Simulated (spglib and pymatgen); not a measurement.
Space group Amm2 (No. 38); a = 3.8876 Å, b = 10.2931 Å, c = 15.1619 Å, α = 90.00°, β = 90.00°, γ = 90.00°

| atom | site | symmetry | x | y | z |
|---|---|---|---|---|---|
| Ba | 2b | mm2 | 0.5000 | 0.5000 | 0.1009 |
| Ta | 2a | mm2 | 0.0000 | 0.0000 | 0.0085 |
| Ta | 4d | m.. | 0.0000 | 0.1850 | 0.1859 |
| Ta | 2a | mm2 | 0.0000 | 0.0000 | 0.7955 |
| Ta | 4d | m.. | 0.0000 | 0.1859 | 0.4343 |
| O | 4d | m.. | 0.0000 | 0.3729 | 0.1965 |
| O | 4d | m.. | 0.0000 | 0.1986 | 0.0484 |
| O | 4d | m.. | 0.0000 | 0.3774 | 0.3955 |
| O | 2a | mm2 | 0.0000 | 0.0000 | 0.4779 |
| O | 4d | m.. | 0.0000 | 0.1503 | 0.3120 |
| O | 2a | mm2 | 0.0000 | 0.0000 | 0.1435 |
| O | 4e | m.. | 0.5000 | 0.1769 | 0.4522 |
| O | 4e | m.. | 0.5000 | 0.1907 | 0.1818 |
| O | 2b | mm2 | 0.5000 | 0.5000 | 0.5036 |
| O | 2b | mm2 | 0.5000 | 0.5000 | 0.2869 |

What layers does a cut along (100) meet, and what is the surface unit cell?

Surface mesh 9.163 Å × 9.163 Å, angle 111.7°, area 78.03 Å². The stacking repeats (up to a lateral shift) every 3.888 Å. Layers (atoms within 0.1 Å grouped), per mesh:

```
layer  height (Å)    atoms  formal charge  gap to next (Å)
-----  ----------  -------  -------------  ---------------
1            0.00    Ba O6            -10             1.94
2            1.94  O10 Ta6            +10             1.94
```

With formal charges Ba +2, Ta +5, O -2: every repeat unit of whole layers carries a dipole, Tasker type III (polar); the ideal cut needs charge compensation.

Coordinates from mp-769349 of the Materials Project (computed, not measured). Analysis: spglib and pymatgen, 0.01 Å.
